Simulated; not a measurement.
## Formation energies carbides, borides, silicides and germanides

Each is the energy of the compound less that of its elements in their usual solids (graphite, black P, α-B, solid Br, I and Hg) or diatomic gases, per atom. Values in eV/atom.

Plane-wave PAW calculations with the program, its default PAW set, cutoff 420 eV, 500 eV for r2SCAN. The structures are at rest with PBE+D3(BJ); other levels are single points on them. Neutral cells; Fermi-Dirac smearing of at most 0.10 eV in the solids, energies taken to zero width. The lattices are those relaxed with PBE+D3(BJ), so at other levels the solids can be strained, which adds to the spread. Larger cells are relaxed from a start prepared with the learned potential CHGNet, on a coarser mesh till forces fall under 0.03 eV/Å, which some starts already meet. A dispersion term (D3(BJ), or D4 for r2SCAN) was computed beside these levels and is taken off wherever the name lacks it. The PAW files were made for PBE and serve at the other functionals too. Space groups of crystals are read within 0.01 Å. Nuclei at rest; no vibrational terms. Cells are local rest points, mostly with their start's symmetry. Spin-orbit coupling is left out. Spin states are those reached from the starting moments, not proven ground states. † marks rows with a model cell or a structure that isn't matched here to a measured phase.

```csv
system,PBE,PBE+D3(BJ),r2SCAN,r2SCAN+D4,PBEsol
TaC (rock salt),-0.60,-0.65,-0.69,-0.70,-0.68
YPd2B2C (I4/mmm) †,-0.50,-0.51,-0.56,-0.59,-0.54
YNi2B2C (I4/mmm); no moments †,-0.52,-0.54,-0.57,-0.59,-0.56
NbC (rock salt); no spin,-0.55,-0.59,-0.64,-0.67,-0.62
KC20 (Fm-3) †,0.27,0.31,[?],0.31,0.27
```

Q: Complete the blanks.

A: 
- KC20 (Fm-3) †, r2SCAN: 0.29
